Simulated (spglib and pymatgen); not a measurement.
Film: NdSiPd2, Pnma (No. 62), a = 7.5427 Å, b = 6.9132 Å, c = 5.6871 Å, α = β = γ = 90.00°.

Substrate: Ge, Fd-3m, origin choice 1 (No. 227), a = b = c = 5.6749 Å, α = β = γ = 90.00°; face (001).

Problem. Find a small coincidence cell for low-index faces of NdSiPd2 on Ge (001), and its misfit.

Solution. This is not unique; one that fits is lattice matching after Zur and McGill, cells up to 250 Å², about 3 % in length and 1 % in angle, strain as put on the film; geometry alone, chemistry at the interface ignored.

| film face | film meshes | substrate meshes | area (Å²) | side 1 (Å) | side 2 (Å) | angle (°) | strain 1 (%) | strain 2 (%) |
|---|---|---|---|---|---|---|---|---|
| (100) | 4 | 10 | 161.0 | 5.67 | 28.37 | 90.0 | -0.2 | +2.6 |
| (010) | 3 | 8 | 128.8 | 5.67 | 22.70 | 90.0 | -0.2 | +0.3 |
| (001) | none | – | – | – | – | – | – | – |
| (110) | 4 | 14 | 225.4 | 5.67 | 39.72 | 90.0 | -0.2 | -2.9 |

Ge: Structure: Materials Project mp-32, relaxed with DFT.

Coordinates from mp-1209845 of the Materials Project (computed, not measured). (spglib and pymatgen; tolerance 0.01 Å.)
